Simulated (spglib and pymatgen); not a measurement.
```yaml
crystal:
  lattice:
    - [6.19397, 0.00000, 0.00000]
    - [0.00000, 6.09569, 0.00000]
    - [-2.54032, 0.00000, 5.68411]
  atoms:
    - { symbol: Fe, position: [0.28529, 0.99072, 0.29245] }
    - { symbol: Fe, position: [0.71471, 0.00928, 0.70755] }
    - { symbol: Fe, position: [0.71471, 0.49072, 0.20755] }
    - { symbol: Fe, position: [0.28529, 0.50928, 0.79245] }
    - { symbol: Te, position: [0.15376, 0.37131, 0.36664] }
    - { symbol: Te, position: [0.84624, 0.62869, 0.63336] }
    - { symbol: Te, position: [0.84624, 0.87131, 0.13336] }
    - { symbol: Te, position: [0.15376, 0.12869, 0.86664] }
    - { symbol: As, position: [0.35692, 0.64794, 0.16244] }
    - { symbol: As, position: [0.64308, 0.35206, 0.83756] }
    - { symbol: As, position: [0.64308, 0.14794, 0.33756] }
    - { symbol: As, position: [0.35692, 0.85206, 0.66244] }
```

Question: Give it as an XYZ file.

Answer: 
```xyz
12
Lattice="6.1940 0.0000 0.0000 0.0000 6.0957 0.0000 -2.5403 0.0000 5.6841" Properties=species:S:1:pos:R:3 pbc="T T T"
Fe     1.0242     6.0391     1.6623
Fe     2.6295     0.0566     4.0218
Fe     3.8996     2.9913     1.1797
Fe    -0.2460     3.1044     4.5044
Te     0.0210     2.2634     2.0840
Te     3.6327     3.8323     3.6001
Te     4.9028     5.3112     0.7580
Te    -1.2492     0.7845     4.9261
As     1.7981     3.9496     0.9233
As     1.8556     2.1460     4.7608
As     3.1257     0.9018     1.9187
As     0.5279     5.1939     3.7654
```

The structure is the DFT-relaxed one (GGA, GGA+U or r2SCAN) of Materials Project entry mp-1102288. By spglib and pymatgen, symprec 0.01 Å.
